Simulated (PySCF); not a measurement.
Gas-phase reaction: 4 PO + H2O2 = 2 HPO3 + 2 P

Computed with PySCF and rigid-rotor harmonic-oscillator thermochemistry at 1 bar. † marks an energy on the PBE0/def2-TZVP geometry and frequencies; other levels use their own. 6-31G* has spherical d functions here. Open shells (unrestricted): PO (multiplicity 2), P (multiplicity 4); the rest are closed-shell singlets. Spin-orbit splitting is ignored; it lowers the true energy and changes the entropy of PO. HPO3: computed as isolated molecules; such fragments, hydroxides, amides, oligomers or adducts are transient or little studied in the gas.

BLYP/def2-TZVP† gives ΔH°(298 K) = -371 kJ.

**Question.** What do HF/6-31G*, ωB97X-V/def2-TZVP†, ωB97M-V/def2-TZVP† give?

**Answer.** HF/6-31G*: -688 kJ; ωB97X-V/def2-TZVP†: -491 kJ; ωB97M-V/def2-TZVP†: -495 kJ. For scale, ΔH°(298 K) is -371 kJ at this level, -495 kJ at ωB97M-V/def2-TZVP†, and runs from -710 to -123 kJ over the 20 levels computed.
